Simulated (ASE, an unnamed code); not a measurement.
**Localised basis functions on Ge(111) slab, H on both faces (72 atoms)**

Aim: test how closely localised support functions follow the reference on Ge(111) slab, H on both faces (72 atoms), and at what cost. A setting counts as converged where the r.m.s. difference of forces stays under 1 % of the r.m.s. force.

Calculated with the unnamed code; Kohn-Sham DFT, PBE, PAW (set soft_2), plane waves.

### 1. The structure

The cell holds 72 atoms: 54 Ge and 18 H. Cell: a = 12.002 Å, b = 12.002 Å, c = 22.410 Å, α = 90.0°, β = 90.0°, γ = 120.0°. It derives from Ge (diamond-structure). Diamond-structure Ge (a = 5.658 Å), (111) slab of 6 atomic planes, 3 x 3 surface cells, H on the broken bonds of both faces, 12 Å of vacuum; displaced by a Gaussian of 0.02 Å. Regions: slab, 54 atoms (54 Ge); hydrogen, 18 atoms (18 H). Vacuum lies along c.

Before any run, some limits are plain. Beside vacuum, support functions can miss their usual error bounds without a warning. Sampling is at Γ alone, for a cell whose shortest periodic width is 10 Å.

### 2. Plane-wave single point

This run is the reference for what follows, at a cutoff of 420 eV.

Contents of input.yaml:

```yaml
crystal:
  lattice:
    - [12.00243, 0.0, 0.0]
    - [-6.00122, 10.39441, 0.0]
    - [0.0, 0.0, 22.40996]
  atoms:
    - { symbol: Ge, position: [0.44325, 0.88723, 0.37064] }
    - { symbol: Ge, position: [0.00257, 0.66884, 0.3368] }
    - { symbol: Ge, position: [0.22026, 0.77599, 0.5192] }
    - { symbol: Ge, position: [0.44486, 0.8872, 0.48185] }
    - { symbol: Ge, position: [0.33141, 0.99844, 0.66516] }
    - { symbol: Ge, position: [0.22435, 0.7791, 0.62783] }
    - { symbol: Ge, position: [0.44458, 0.55324, 0.3726] }
    - { symbol: Ge, position: [0.0007, 0.33635, 0.33569] }
    - { symbol: Ge, position: [0.22081, 0.44525, 0.51966] }
    - { symbol: Ge, position: [0.4439, 0.55407, 0.48072] }
    - { symbol: Ge, position: [0.33502, 0.66444, 0.6626] }
    - { symbol: Ge, position: [0.22359, 0.44432, 0.62891] }
    - { symbol: Ge, position: [0.7765, 0.88759, 0.37275] }
    - { symbol: Ge, position: [0.33339, 0.66595, 0.33651] }
    - { symbol: Ge, position: [0.55556, 0.77813, 0.51811] }
    - { symbol: Ge, position: [0.77926, 0.8885, 0.48257] }
    - { symbol: Ge, position: [0.66484, 0.00017, 0.66422] }
    - { symbol: Ge, position: [0.55205, 0.77531, 0.62783] }
    - { symbol: Ge, position: [0.44809, 0.22641, 0.37211] }
    - { symbol: Ge, position: [0.00127, 0.00162, 0.33612] }
    - { symbol: Ge, position: [0.22347, 0.11257, 0.51946] }
    - { symbol: Ge, position: [0.44152, 0.21947, 0.48069] }
    - { symbol: Ge, position: [0.33382, 0.3337, 0.66401] }
    - { symbol: Ge, position: [0.2206, 0.11, 0.62673] }
    - { symbol: Ge, position: [0.77789, 0.5558, 0.37266] }
    - { symbol: Ge, position: [0.33345, 0.33574, 0.33591] }
    - { symbol: Ge, position: [0.5559, 0.44276, 0.5184] }
    - { symbol: Ge, position: [0.78023, 0.55374, 0.48114] }
    - { symbol: Ge, position: [0.66736, 0.66823, 0.66272] }
    - { symbol: Ge, position: [0.55792, 0.44749, 0.62732] }
    - { symbol: Ge, position: [0.11333, 0.88918, 0.37284] }
    - { symbol: Ge, position: [0.66609, 0.66421, 0.33486] }
    - { symbol: Ge, position: [0.88693, 0.77896, 0.5197] }
    - { symbol: Ge, position: [0.11141, 0.88866, 0.48099] }
    - { symbol: Ge, position: [0.00076, 0.00088, 0.66531] }
    - { symbol: Ge, position: [0.88697, 0.77658, 0.62784] }
    - { symbol: Ge, position: [0.77764, 0.22261, 0.37239] }
    - { symbol: Ge, position: [0.33548, 0.00147, 0.33593] }
    - { symbol: Ge, position: [0.55374, 0.10903, 0.51781] }
    - { symbol: Ge, position: [0.77857, 0.22443, 0.48238] }
    - { symbol: Ge, position: [0.66531, 0.33415, 0.6648] }
    - { symbol: Ge, position: [0.5554, 0.11092, 0.62765] }
    - { symbol: Ge, position: [0.10928, 0.55298, 0.37205] }
    - { symbol: Ge, position: [0.66394, 0.33045, 0.33532] }
    - { symbol: Ge, position: [0.88448, 0.44217, 0.51784] }
    - { symbol: Ge, position: [0.11297, 0.55673, 0.48246] }
    - { symbol: Ge, position: [0.00279, 0.67026, 0.66311] }
    - { symbol: Ge, position: [0.88933, 0.44584, 0.62797] }
    - { symbol: Ge, position: [0.1127, 0.22166, 0.37491] }
    - { symbol: Ge, position: [0.66944, 0.00091, 0.33587] }
    - { symbol: Ge, position: [0.8884, 0.11196, 0.51855] }
    - { symbol: Ge, position: [0.1109, 0.22123, 0.48208] }
    - { symbol: Ge, position: [0.00085, 0.3363, 0.66376] }
    - { symbol: Ge, position: [0.88807, 0.11216, 0.62756] }
    - { symbol: H, position: [0.00098, 0.66869, 0.26734] }
    - { symbol: H, position: [0.33224, 0.9992, 0.73288] }
    - { symbol: H, position: [0.00108, 0.33572, 0.26798] }
    - { symbol: H, position: [0.33684, 0.66929, 0.73253] }
    - { symbol: H, position: [0.3365, 0.66757, 0.26653] }
    - { symbol: H, position: [0.67135, 0.99841, 0.73208] }
    - { symbol: H, position: [3.0e-05, 0.99541, 0.26734] }
    - { symbol: H, position: [0.33263, 0.3345, 0.73148] }
    - { symbol: H, position: [0.32982, 0.33308, 0.26795] }
    - { symbol: H, position: [0.6689, 0.66688, 0.73208] }
    - { symbol: H, position: [0.66665, 0.66879, 0.26755] }
    - { symbol: H, position: [0.00127, 0.00096, 0.73051] }
    - { symbol: H, position: [0.33468, 0.99769, 0.26736] }
    - { symbol: H, position: [0.66819, 0.3335, 0.73327] }
    - { symbol: H, position: [0.66619, 0.33262, 0.26796] }
    - { symbol: H, position: [0.00141, 0.66836, 0.73147] }
    - { symbol: H, position: [0.66696, 0.00287, 0.26744] }
    - { symbol: H, position: [0.99988, 0.33237, 0.73127] }
kpoints:
  mp_grid: { grid: [1, 1, 1] }
hamiltonian:
  xc: pbe
scf:
  occupations: { method: fixed }
output:
  forces: true
  populations: true
  dos:
    method: { smearing: { sigma: 0.08 } }
    de: 0.1
    projected:
      site_lists:
        Ge: [Ge]
        H: [H]
        slab: [0, 1, 2, 3, 4, 5, 6, 7, 8, 9, 10, 11, 12, 13, 14, 15, 16, 17, 18, 19, 20, 21, 22, 23, 24, 25, 26, 27, 28, 29, 30, 31, 32, 33, 34, 35, 36, 37, 38, 39, 40, 41, 42, 43, 44, 45, 46, 47, 48, 49, 50, 51, 52, 53]
        hydrogen: [54, 55, 56, 57, 58, 59, 60, 61, 62, 63, 64, 65, 66, 67, 68, 69, 70, 71]
  eigenvalues: true
  write_density: true
  write_potential: true
  volumetric_format: npy
```

On the command line:

```
dft run input.yaml --threads 8 --pin off --max-ram 15872MiB --backend cpu --events-out ev --progress --plain --runs-dir out
```

Numbers of over 12 decimals in the logs are rounded to 6 here.

The program printed:

```text
Engine: dft, aarch64-unknown-linux-gnu
Pseudopotentials: kind: paw
Pseudopotential: Ge, paw, valence charge 14, recommended cutoff 420 eV (normal), Ge.paw
Pseudopotential: H, paw, valence charge 1, recommended cutoff 420 eV (normal), H.paw
Functional definition: PBE
  parameter kappa = 0.804
  parameter beta = 0.066725
  exchange = pbe_x(kappa = kappa, mu = beta*pi^2/3)
  correlation = pbe_c(beta = beta)
Crystal: 72 atoms, lattice volume = 2795.826 Å³
Basis set: ecut = 420 eV, 54585 PW (Γ), exchange–correlation on 162×162×300 points (8 copies of the dense FFT grid, shifted against one another)
Bands: 465, of which v1, the nominal top of the filled ones, is band 387 counted from 1 (386 counted from 0)
Symmetry: 1 space group operations
Space group: P1 (ITA 1), of the structure as read, at distance tolerance 1.4e-4 Å
k-points: 1
Non-local potential: Ge, projectors of the file, l = 0: 2, l = 1: 2, l = 2: 3, l = 3: 1
Non-local potential: H, projectors of the file, l = 0: 2, l = 1: 1
PAW form: soft (Blöchl's): semilocal exchange-correlation on the pseudo side does not see the compensation charge
PAW one-centre angular grid: Ge, 590 points (default); XC on 64 Gauss nodes
PAW one-centre angular grid: H, 110 points (default); XC on 64 Gauss nodes
Initial density: superposition of atomic densities (neutral atoms: chi_scale 0, normalization atom), corrected by the library's trained network
Initial wavefunctions: pseudopotential atomic-orbital guess
Functional: x = pbe(κ = 0.804, μ = 0.219515), c = pbe(β = 0.066725)
SCF iter   1: F=—  HF=-232199.194234 eV  |F-HF|=—  |Δ(HF+E_count)|=         —  Δρ=3.18e-3  dr2=3.36e-1  ethr=1.77e-3  ⟨swp⟩=5.0  Hψ=1421  notcnv=0  defer=73
preconditioner: auto → Resta (q_TF=auto, 2.203 Å⁻¹)  ε∞=1.8  [insulator: Δε(μ)=0.538 eV  Ē_g=21.865 eV  n_scr=512 (ndim 8)  ℏωp=19.5 eV  f_vac=0.513  ε∞_Penn≈1.8  vacuum switching on, ρ_ref=3.5e-2 e/Å³]
SCF iter   2: F=—  HF=-232199.118130 eV  |F-HF|=—  |Δ(HF+E_count)|=   7.61e-2  Δρ=1.54e-3  dr2=9.48e-2  ethr=4.34e-5  ⟨swp⟩=3.0  Hψ=615  notcnv=0  defer=76
SCF iter   3: F=—  HF=-232199.120467 eV  |F-HF|=—  |Δ(HF+E_count)|=   2.34e-3  Δρ=8.44e-4  dr2=8.19e-2  ethr=1.22e-5  ⟨swp⟩=3.0  Hψ=501  notcnv=0  defer=76
SCF iter   4: F=—  HF=-232199.112598 eV  |F-HF|=—  |Δ(HF+E_count)|=   7.87e-3  Δρ=2.40e-4  dr2=7.22e-3  ethr=1.06e-5  ⟨swp⟩=3.0  Hψ=469  notcnv=0  defer=76
SCF iter   5: F=—  HF=-232199.112453 eV  |F-HF|=—  |Δ(HF+E_count)|=   1.45e-4  Δρ=1.34e-4  dr2=4.33e-3  ethr=9.32e-7  ⟨swp⟩=2.0  Hψ=475  notcnv=0  defer=76
SCF iter   6: F=—  HF=-232199.112025 eV  |F-HF|=—  |Δ(HF+E_count)|=   4.28e-4  Δρ=6.03e-5  dr2=2.09e-4  ethr=5.59e-7  ⟨swp⟩=2.0  Hψ=443  notcnv=0  defer=76
SCF iter   7: F=—  HF=-232199.112006 eV  |F-HF|=—  |Δ(HF+E_count)|=   1.91e-5  Δρ=2.32e-5  dr2=2.32e-5  ethr=2.71e-8  ⟨swp⟩=2.0  Hψ=511  notcnv=0  defer=70
SCF iter   8: F=—  HF=-232199.111487 eV  |F-HF|=—  |Δ(HF+E_count)|=   5.19e-4  Δρ=7.68e-6  dr2=7.56e-6  ethr=2.99e-9  ⟨swp⟩=3.0  Hψ=852  notcnv=0  defer=71
SCF iter   9: F=—  HF=-232199.111487 eV  |F-HF|=—  |Δ(HF+E_count)|=   7.29e-8  Δρ=2.58e-6  dr2=2.48e-7  ethr=9.77e-10  ⟨swp⟩=2.0  Hψ=484  notcnv=0  defer=71
SCF iter  10: F=—  HF=-232199.111487 eV  |F-HF|=—  |Δ(HF+E_count)|=   2.15e-7  Δρ=1.10e-6  dr2=1.25e-7  ethr=1.29e-11  ⟨swp⟩=18.0  Hψ=3514  notcnv=0
SCF iter  11: F=-232199.111487 eV  HF=-232199.111487 eV  |F-HF|=9.66e-9  |Δ(HF+E_count)|=  6.11e-10  Δρ=4.28e-7  dr2=3.87e-9  ethr=1.29e-11  ⟨swp⟩=9.0  Hψ=2440  notcnv=0
SCF 1 converged in 11 iterations: F = -232199.111487 eV  dr2 = 3.87e-9
  greatest PAW one-centre occupation: 0.998 electrons in one spin orbital (limit 2), on the Ge atom at site 34 (counted from 0), in its partial waves of l = 2
WARN: The output density's exchange-correlation potential varies sharply where the density is thin. Do not read a vacuum level from v_tot or v_xc, or from such a field of the output density. On a cell that repeats whose density bears no net charge and no dipole along the vacuum's axis use v_es (v_loc + v_h of the components); [...]
SCF converged after 11 iterations
Free energy (F): -232199.111487 eV
Harris-Foulkes:  -232199.111487 eV  (|F-HF|=9.66e-9)
Internal energy: -232199.111487 eV  (E = F + TS)
E sigma→0 (E₀):  -232199.111487 eV
Fermi energy:    1.485920 eV
--- Per-component energies (eV) ---
  E_band       = -13336.471198
  E_kinetic    = 6278.361140
  E_local      = -654333.844101  (includes V_loc(G=0)·N_el)
  E_nonlocal   = 22678.553621
  E_hartree    = 316369.574098
  E_xc         = -4233.879447
  E_vxc        = -3687.502804  (∫ρ·V_xc dr)
  E_paw        = -109137.602775  (= ΣΔE_a)
  E_vpaw       = -17011.195350  (= ΣTr[D̂ρ^β])
  E_aug_tail   = -0.005546  (compensation charges beyond the density's cutoff)
  E_ewald      = 190179.731526
  E_smearing   = -0.000000  (= −TS)
  E_closure    = -0.000000  (closes the sum)
  Σ components = -232199.111487   (vs F -232199.111487, Δ=0.00e0)
--- Forces (eV/Å), atoms counted from 1 ---
  atom   1  Ge     0.27782226     0.28716563     0.28380689
  atom   2  Ge    -0.16043441    -0.25960922     0.03812659
  atom   3  Ge     0.18717580     0.35553635    -0.12091525
  atom   4  Ge    -0.31784595    -0.03703373    -0.34321282
  atom   5  Ge     0.14016273     0.29747043    -0.81678280
  atom   6  Ge     0.09862485    -0.19292061     0.14981201
  atom   7  Ge    -0.12686723     0.42293913    -0.31455704
  atom   8  Ge     0.22350990    -0.66495104     0.77804766
  atom   9  Ge     0.35617873    -0.16883119    -0.13030921
  atom  10  Ge    -0.00798796     0.05496870     0.37923468
  atom  11  Ge    -0.53643162     0.16435920     0.40305102
  atom  12  Ge    -0.13316651    -0.18962449    -0.07704949
  atom  13  Ge     0.30065219    -0.05070267    -0.19309706
  atom  14  Ge     0.01930247    -0.24223892    -0.14337356
[...]
atom  71  H      0.06713479    -0.00519936    -0.29501886
  atom  72  H     -0.01863520     0.01588037     0.63239280
  max |Σ_I F_I| component: 3.76e-6 eV/Å
--- Band table (eV) ---
  k-point 0: bands = ["-23.2219", "-23.2129", "-23.2066", "-23.1991", [... 449 levels ...], "5.8607", "5.8977", "5.9151", "5.9441", "5.9624", "5.9754", "6.1499", "6.6995", "6.7152", "6.7243", "6.7286", "6.7348"]
--- Löwdin populations: 72 sites ---
  site symbol       q [e]
     0     Ge     13.9793
     1     Ge     13.9191
     2     Ge     13.9838
[...]
71      H      1.0247
  spilling = 0.002239 (of n_electrons = 774.000000)
```

It took 28 s on 8 threads of Arm Neoverse V2, shared host; peak memory 3.6 GiB.

In the SCF lines HF is the Harris–Foulkes energy and dr2 the Hartree energy of the density residual, in eV; the loop may stop once dr2 is under the threshold and the program's other checks hold. Hψ counts applications of the Hamiltonian.

The program notes that the exchange-correlation potential is rough where the density is thin.

Read from the output:

```yaml
free_energy: -232199.1115 eV
free_energy_per_atom: -3224.9877 eV/atom
scf_cycles: 11
r_m_s_force_component: 0.359 eV/Å
longest_force: 1.987 eV/Å
fermi_energy: 1.486 eV
spacing_of_highest_filled_and_lowest_empty_level: 0.5041 eV
potential_in_mid_vacuum_over_the_fermi_level: 4.153 eV
potential_4p5_a_over_the_upper_face: 4.15 eV
potential_4p5_a_under_the_lower_face: 4.156 eV
spilling_of_the_projection: 0.002239
```

Length of the force by element:

```
element  coordination  atoms  mean length of the force (eV/Å)  spread   least  most
     Ge           all     54                            0.561   0.306   0.106  1.99
      H           all     18                            0.446   0.350  0.0203  1.61
```

Löwdin charges by element (they lack the spilled electrons, 0.024 e an atom on average):

| element | coordination | atoms | mean charge (e) | spread | least | most |
| --- | --- | --- | --- | --- | --- | --- |
| Ge | all | 54 | 0.0404 | 0.0321 | 0.008 | 0.0925 |
| H | all | 18 | -0.0249 | 0.0032 | -0.0311 | -0.0182 |

By region:

| region | atoms | mean length of the force (eV/Å) |
| --- | --- | --- |
| slab | 54 | 0.561 |
| hydrogen | 18 | 0.446 |

States in the cell by windows of 1 eV, zero at the Fermi level; the larger projections on atomic orbitals stand beside the total:

```csv
from (eV),to (eV),total,slab,Ge p,Ge s,H s,hydrogen
-14,-13,0.0,0.0,0.0,0.0,0.0,0.0
-13,-12,2.0,2.0,0.1,1.9,0.1,0.1
-12,-11,15.7,15.2,3.3,11.9,0.4,0.4
-11,-10,16.7,15.7,3.9,11.7,0.9,0.9
-10,-9,23.3,21.6,6.0,15.6,1.6,1.6
-9,-8,0.4,0.4,0.1,0.3,0.1,0.1
-8,-7,23.6,21.7,9.0,12.7,1.7,1.7
-7,-6,13.9,11.8,5.3,6.5,1.9,1.9
-6,-5,10.3,9.4,4.7,4.7,0.8,0.8
-5,-4,29.0,24.9,23.5,1.4,3.7,3.7
-4,-3,26.4,21.1,20.1,1.0,5.1,5.1
-3,-2,23.6,23.1,23.0,0.1,0.5,0.5
-2,-1,40.4,38.7,38.0,0.7,1.5,1.5
-1,0,8.0,7.9,7.9,0.0,0.0,0.0
0,1,6.6,6.4,2.6,3.7,0.1,0.1
1,2,35.9,32.8,20.8,11.9,1.1,1.1
2,3,27.5,21.7,15.7,6.0,1.5,1.5
3,4,30.7,21.2,19.4,1.7,2.4,2.4
```

The curve was stored every 0.10 eV, coarse against its broadening of 0.08 eV, so these counts are rough.

With fixed occupations the program's Fermi level is the highest filled level.

Between -25 and -14 eV lie 540 more states.

The levels nearest the highest filled one (over half full), pooled over k-points and spins:

| level less the highest filled one (eV) | occupation |
| --- | --- |
| -1.06 | 2 |
| -0.999 | 2 |
| -0.577 | 2 |
| -0.558 | 2 |
| -0.0547 | 2 |
| 0 | 2 |
| 0.504 | 0 |
| 0.798 | 0 |
| 0.870 | 0 |
| 1.16 | 0 |
| 1.16 | 0 |
| 1.19 | 0 |

Planar average of the electrostatic potential energy along the normal, with the Fermi level as zero, after a running mean with a triangular window 4 Å wide at its base:

| height (Å) | potential energy (eV) |
| --- | --- |
| 0.0 | 4.15 |
| 0.6 | 4.15 |
| 1.3 | 4.16 |
| 1.9 | 4.16 |
| 2.5 | 4.16 |
| 3.1 | 4.15 |
| 3.9 | 4.09 |
| 4.5 | 3.88 |
| 5.1 | 3.39 |
| 5.7 | 2.23 |
| 6.4 | -0.37 |
| 7.0 | -2.95 |
| 7.6 | -4.76 |
| 8.2 | -4.90 |
| 9.0 | -3.48 |
| 9.6 | -2.78 |
| 10.2 | -3.45 |
| 10.8 | -4.70 |
| 11.5 | -4.93 |
| 12.1 | -3.80 |
| 12.7 | -2.85 |
| 13.3 | -3.23 |
| 14.0 | -4.73 |
| 14.6 | -5.00 |
| 15.2 | -3.56 |
| 15.8 | -1.04 |
| 16.6 | 1.79 |
| 17.2 | 3.17 |
| 17.8 | 3.78 |
| 18.4 | 4.04 |
| 19.1 | 4.14 |
| 19.7 | 4.15 |
| 20.3 | 4.15 |
| 20.9 | 4.15 |
| 21.7 | 4.15 |
| 22.3 | 4.15 |

Valence density in the ca plane at fractional y = 0.000, with atoms of Ge and H within 0.2 Å of it. It is the smooth field of the valence electrons, not physical close to the nuclei.

Values in e/Å³, 13 rows by 16 columns, each cell a mean:
```
 0  0  0  0  0  0  0  6  1  0  0  0  0  0  2  5
 0  0  0  0  0  0  0  0  0  0  0  0  0  0  0  0
 0  0  0  0  0  0  0  0  0  0  0  0  0  0  0  0
 0  0  0  0  0  0  0  4  1  0  0  0  0  0  1  2
 0  0  0  0  0  0  1 13  1  0  0  0  0  0  5 11
 0  0  0  0  0  0  0  0  0  0  0  0  0  0  0  0
 0  0  0  0  0  0  0  0  0  0  0  0  0  0  0  0
 0  0  0  0  0  0  0  1  0  0  0  0  0  0  0  1
 0  0  0  0  0  0  1 16  2  0  0  0  0  0  5 13
 0  0  0  0  0  0  0  1  0  0  0  0  0  0  1  1
 0  0  0  0  0  0  0  0  0  0  0  0  0  0  0  0
 0  0  0  0  0  0  0  0  0  0  0  0  0  0  0  0
 0  0  0  0  0  0  1 12  1  0  0  0  0  0  4 10
```
Columns run along c (16.0 Å, from fractional 0.00 to 0.71 of the cell), rows up along a (12.0 Å). Atoms in or near the plane, at fractional coordinates: Ge at (0.67, 0.33), Ge at (0.66, 0.66), Ge at (0.34, 0.00), Ge at (0.67, 0.00), Ge at (0.34, 0.34), Ge at (0.34, 0.67), H at (0.27, 0.00), H at (0.27, 0.33), H at (0.27, 0.67).

Electrostatic potential energy in the ca plane at fractional y = 0.000, with atoms of Ge and H within 0.2 Å of it. With pseudopotentials it is smooth inside the atoms' cores, unlike the true potential.

Values in eV, 13 rows by 16 columns, each cell a mean:
```
  6   6   6   6   6   3  -5 -23 -10   4   4   4   4   3 -14 -21
  6   6   6   6   6   5   5   2   1   3   2   0   2   3   0   2
  6   6   6   6   6   6   5   2   0   3   2  -1   2   3   0   3
  6   6   6   6   6   4  -3 -21  -8   4   4   4   4   3 -12 -17
  6   6   6   6   6  -1 -14 -30 -15   4   5   4   5   3 -22 -28
  6   6   6   6   6   5   4  -3   0   4   3   2   3   3  -2  -3
  6   6   6   6   6   6   5   3   0   3   1  -2   2   2   0   3
  6   6   6   6   6   5   2 -10  -3   4   3   3   4   3  -5  -7
  6   6   6   6   6  -2 -17 -32 -17   4   5   4   5   3 -22 -29
  6   6   6   6   6   5   1 -13  -4   4   4   3   4   3  -8 -12
  6   6   6   6   6   6   5   3   0   3   1  -1   2   2   0   3
  6   6   6   6   6   5   4  -1   0   3   2   1   3   3  -1   0
  6   6   6   6   6   0 -12 -29 -14   4   4   4   4   3 -19 -26
```
Columns run along c (16.0 Å, from fractional 0.00 to 0.71 of the cell; values clipped at the 3rd and 97th percentile), rows up along a (12.0 Å). Atoms in or near the plane, at fractional coordinates: Ge at (0.67, 0.33), Ge at (0.66, 0.66), Ge at (0.34, 0.00), Ge at (0.67, 0.00), Ge at (0.34, 0.34), Ge at (0.34, 0.67), H at (0.27, 0.00), H at (0.27, 0.33), H at (0.27, 0.67).

Mean Löwdin charges: Ge +0.04, H -0.02 e. Charges this small depend on the projection, at times even in sign. The potential stands 4.15 eV above the highest filled level over the upper face and 4.16 eV under the lower one, a reading of the ionisation potential at this level on the run's k-points.

(Part 1 of 2 ends here.)

[Logs are printed without paths, hosts, clocks, repeated set-up lines and the standing remarks that a program may print on its own settings, such as how far it seeks lower states.]

[Hosts, paths, dates, database ids (printed as entryN), source tags and the programs' standing remarks are cut or masked in the printed files.]
